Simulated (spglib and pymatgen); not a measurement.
Space group P2₁/c (No. 14); a = 5.1413 Å, b = 7.0758 Å, c = 10.8556 Å, α = 90.00°, β = 115.82°, γ = 90.00°

```tsv
atom	site	symmetry	x	y	z
Na	4e	1	0.4694	0.4388	0.2464
Na	4e	1	0.1187	0.1921	0.3957
H	4e	1	0.9125	0.0704	0.0863
P	4e	1	0.7568	0.2405	0.0733
O	4e	1	0.0333	0.8746	0.3152
O	4e	1	0.3283	0.6906	0.0744
O	4e	1	0.4927	0.1928	0.0991
```

Which lines does a powder of this crystal give with Mo Kα radiation (λ = 0.71073 Å)?

Simulated powder pattern, Mo Kα, λ = 0.71073 Å (kinematic, ideal powder, no thermal factors, no anomalous dispersion; the 30 strongest lines at most, above 1 %, up to 2θ = 45°):

| 2θ (°) | I/Imax (%) | hkl |
|---|---|---|
| 7.11 | 15 | (011) |
| 9.12 | 26 | (-1 0 2) |
| 9.81 | 12 | (-1 1 1) |
| 10.14 | 19 | (012) |
| 10.53 | 63 | (110) |
| 11.53 | 82 | (020) |
| 14.25 | 78 | (022) |
| 14.56 | 22 | (102) |
| 14.72 | 61 | (-1 2 2) |
| 15.13 | 27 | (-1 0 4) |
| 15.66 | 33 | (112) |
| 15.91 | 100 | (-2 0 2) |
| 17.06 | 73 | (023) |
| 19.47 | 10 | (130) |
| 19.69 | 10 | (-2 2 2) |
| 20.36 | 31 | (024) |
| 21.15 | 15 | (220) |
| 21.68 | 13 | (-2 2 4) |
| 23.03 | 15 | (221) |
| 23.56 | 22 | (041) |
| 23.77 | 14 | (-2 2 5) |
| 24.85 | 9.5 | (-3 1 2)+(230) |
| 25.01 | 9.6 | (124) |
| 25.21 | 20 | (006) |
| 26.39 | 12 | (-2 2 6) |
| 27.16 | 13 | (-3 2 4) |
| 27.27 | 11 | (310) |
| 27.80 | 11 | (026)+(-1 4 4) |
| 28.45 | 11 | (-2 4 1) |
| 30.53 | 9.5 | (-2 0 8)+(-3 1 7) |

Structure: Materials Project mp-556699, relaxed with DFT. (spglib and pymatgen; tolerance 0.01 Å.)
